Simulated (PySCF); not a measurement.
Gas-phase reaction: 2 GaNH₂ + Ga(CH₃)₃.NH₃ + C₃H₈ = 3 Ga(CH₃)₂NH₂

Method: PySCF energies plus ideal-gas RRHO corrections (1 bar). † marks an energy on the PBE0/def2-TZVP geometry and frequencies; other levels use their own. MP2 freezes the core. 6-31G* has spherical d functions here. All species are closed-shell singlets. B3LYP is the form with VWN-RPA correlation. Ga: all electrons, no relativistic terms. Adducts (Ga(CH₃)₃.NH₃) have no counterpoise correction, and HF, PBE, BLYP, B3LYP and PBE0 lack dispersion. Methyl groups turn as free rotors in Ga(CH₃)₂NH₂. GaNH₂, Ga(CH₃)₂NH₂: computed as isolated molecules; such fragments, hydroxides, amides, oligomers or adducts are transient or little studied in the gas. MP2 isn't extrapolated to the basis-set limit; its ΔH°(298 K) is -133.3 kJ in def2-SVP and -172.6 kJ in def2-TZVPP. The harmonic model lacks anharmonicity and excited electronic states, which grow with temperature; levels with a mode under 35 cm⁻¹ are left out. Internal rotation in C₃H₈ is treated as a harmonic vibration of one conformer, which makes the entropy rough. Soft modes under 120 cm⁻¹ make the harmonic entropy rough for Ga(CH₃)₃.NH₃.

ΔH° and ΔS° at 298 K: B3LYP/def2-TZVP† -87 kJ, -128 J/K; HF/6-31G* -77 kJ, -131 J/K; HF/def2-TZVP† -93 kJ, -128 J/K; MP2/def2-SVP† -133 kJ, -128 J/K; MP2/def2-TZVPP† -173 kJ, -128 J/K; PBE0/def2-SVP† -111 kJ, -128 J/K.

Question: With the heat capacities included, give log10 K (1 bar) at 500, 800, 1000, 1600, 2500 K from B3LYP/def2-TZVP†, HF/6-31G*, HF/def2-TZVP†, MP2/def2-SVP†, MP2/def2-TZVPP†, PBE0/def2-SVP†.

Answer: 
| T (K) | B3LYP/def2-TZVP† | HF/6-31G* | HF/def2-TZVP† | MP2/def2-SVP† | MP2/def2-TZVPP† | PBE0/def2-SVP† |
|---|---|---|---|---|---|---|
| 500 | 2.5 | 1.2 | 3.0 | 7.3 | 11.4 | 5.0 |
| 800 | -0.9 | -1.8 | -0.6 | 2.1 | 4.7 | 0.7 |
| 1000 | -2.0 | -2.7 | -1.7 | 0.4 | 2.4 | -0.8 |
| 1600 | -3.7 | -4.2 | -3.5 | -2.2 | -0.9 | -2.9 |
| 2500 | -4.8 | -5.1 | -4.6 | -3.8 | -3.0 | -4.3 |
